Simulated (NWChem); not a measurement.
|  | SMILES | formula | geometry optimised at |
|---|---|---|---|
| A | [F][Al]([Br])[Cl] | AlBrClF | PBE0/def2-SVP |
| B | [NH]=[Cr](=[NH])([Cl])[Cl] | CrN2H2Cl2 | PBE0/def2-SVP |
| C | N[Si@H](F)OC | CH6FNOSi | B3LYP/6-31G* (spherical d) |
| D | F/C=C(/Cl)[SiH2]F | C2H3ClF2Si | PBE0/def2-SVP |

**Question.** Rank by dipole moment, lowest first, as NWChem gives it at TPSS/6-31G*. Flexible species stand in one conformer each, which need not be the lowest.

**Answer.** A (0.35 D), D (1.74 D), C (2.44 D), B (4.70 D)
